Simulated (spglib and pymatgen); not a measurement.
# Mg₂GeS₄: a form to analyse

Space group Pnma (No. 62); a = 12.825 Å, b = 7.459 Å, c = 6.024 Å, α = β = γ = 90.00°

| atom | site | symmetry | x | y | z |
|---|---|---|---|---|---|
| Mg | 4a | -1 | 0.0000 | 0.0000 | 0.0000 |
| Mg | 4c | .m. | 0.2304 | 0.2500 | 0.5037 |
| Ge | 4c | .m. | 0.4105 | 0.2500 | 0.0868 |
| S | 4c | .m. | 0.0683 | 0.2500 | 0.2561 |
| S | 8d | 1 | 0.3328 | 0.0177 | 0.2504 |
| S | 4c | .m. | 0.0928 | 0.7500 | 0.2237 |

Primitive lattice vectors (Å):
```
12.8255   0.0000   0.0000
 0.0000   7.4585   0.0000
 0.0000   0.0000   6.0236
```

Q: Give the reciprocal lattice vectors (with 2π) and the volume of the Brillouin zone.

A: rows in 1/Å:
```
0.4899  0.0000  0.0000
0.0000  0.8424  0.0000
0.0000  0.0000  1.0431
```

Zone volume 0.4305 Å⁻³.

Q: Reduce the Γ-centred 3×5×6 Monkhorst–Pack mesh by symmetry and time reversal: how many points are left?

A: 24 of 90.

Structure: Materials Project mp-17441, relaxed with DFT. Worked out with spglib and pymatgen to 0.01 Å.
